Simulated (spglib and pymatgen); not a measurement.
LaTl structure problem

```yaml
crystal:
  lattice:
    - [3.97238, 0.00000, 0.00000]
    - [0.00000, 3.97238, 0.00000]
    - [0.00000, 0.00000, 3.97238]
  atoms:
    - { symbol: La, position: [0.00000, 0.00000, 0.00000] }
    - { symbol: Tl, position: [0.50000, 0.50000, 0.50000] }
```

**Question.** Write the same structure as an XYZ file.

**Answer.** 
```xyz
2
Lattice="3.9724 0.0000 0.0000 0.0000 3.9724 0.0000 0.0000 0.0000 3.9724" Properties=species:S:1:pos:R:3 pbc="T T T"
La     0.0000     0.0000     0.0000
Tl     1.9862     1.9862     1.9862
```

Structure: Materials Project mp-11488, relaxed with DFT. By spglib and pymatgen, symprec 0.01 Å.
